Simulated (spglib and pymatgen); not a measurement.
Space group Pnma (No. 62); a = 11.559 Å, b = 4.173 Å, c = 11.555 Å, α = β = γ = 90.00°

| atom | site | symmetry | x | y | z |
|---|---|---|---|---|---|
| Sm | 4c | .m. | 0.0615 | 0.2500 | 0.1252 |
| Sm | 4c | .m. | 0.3834 | 0.2500 | 0.0575 |
| Sm | 4c | .m. | 0.2132 | 0.2500 | 0.8033 |
| Si | 4c | .m. | 0.3002 | 0.2500 | 0.4912 |
| Si | 4c | .m. | 0.0289 | 0.7500 | 0.3135 |
| Ni | 4c | .m. | 0.1289 | 0.2500 | 0.3649 |

Problem. How many optical modes are there at Γ, of which symmetry, and which show in IR and Raman spectra?

Solution. Point group mmm, 24 atoms in the primitive cell, 72 modes. Γ = 12Ag + 6B1g + 12B2g + 6B3g + 6Au + 12B1u + 6B2u + 12B3u. Acoustic: B1u + B2u + B3u. IR active: 11B1u + 5B2u + 11B3u. Raman active: 12Ag + 6B1g + 12B2g + 6B3g. Silent: 6Au. (Labels as in phonopy's character tables, standard setting.)

The structure is the DFT-relaxed one (GGA, GGA+U or r2SCAN) of Materials Project entry mp-617312. Worked out with spglib and pymatgen to 0.01 Å.
